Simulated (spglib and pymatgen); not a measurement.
Simulated powder pattern, Co Kα, λ = 1.79026 Å (kinematic, ideal powder, no thermal factors, no anomalous dispersion; the 14 strongest lines at most, above 1 %, up to 2θ = 90°):

```
2θ (°)  I/Imax (%)
------  ----------
17.57           16
26.55           11
29.29           43
31.09          100
33.97           10
35.58           46
47.96           34
53.00           28
56.49           49
57.70           15
59.76           24
61.71           11
62.45           16
65.47           16
```

### Question
To which candidate does the pattern belong?
A) InAs, P6₃mc (No. 186), a = b = 4.3114 Å, c = 7.0888 Å, α = β = 90.00°, γ = 120.00°
B) As2S3, P2₁/c (No. 14), a = 4.4718 Å, b = 10.0422 Å, c = 12.1989 Å, α = γ = 90.00°, β = 110.99°
C) ZnAs2, P2₁/c (No. 14), a = 9.2633 Å, b = 7.6944 Å, c = 8.0239 Å, α = γ = 90.00°, β = 102.50°
D) ZnS, P3m1 (No. 156), a = b = 3.8090 Å, c = 43.5765 Å, α = β = 90.00°, γ = 120.00°

### Answer
C, ZnAs2, P2₁/c (No. 14), a = 9.2633 Å, b = 7.6944 Å, c = 8.0239 Å, α = γ = 90.00°, β = 102.50°

Other candidates: ZnS, DFT-relaxed, Materials Project mp-556716; As2S3, DFT-relaxed, Materials Project mp-641; InAs, DFT-relaxed, Materials Project mp-1007652.

Structure: Materials Project mp-7262, relaxed with DFT. Worked out with spglib and pymatgen to 0.01 Å.
